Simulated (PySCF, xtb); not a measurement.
B(AsH2)(H)(OMe) (CH6AsBO), SMILES O(C)B[AsH2]. One conformer was computed; it need not be the lowest.

Harmonic wavenumbers (cm⁻¹) from GFN2-xTB (xtb 6.7.1) at its own minimum, in rising order: 101, 131, 168, 178, 301, 563, 594, 722, 787, 969, 1006, 1066, 1128, 1146, 1310, 1412, 1468, 1473, 1887, 1932, 2471, 2953, 2970, 2980.

**Question.** What does PBE-D3(BJ)/def2-SVP (PySCF) give at its own minimum? (Estimate from the structure and the level; the computed values follow.)

**Answer.** 127, 152, 166, 187, 295, 510, 567, 720, 826, 955, 965, 1072, 1139, 1144, 1335, 1414, 1415, 1441, 2137, 2159, 2488, 2954, 3053, 3061. Paired by order, the mean absolute difference is 43 cm⁻¹ and the zero-point energies are 42.5 and 43.3 kcal/mol.
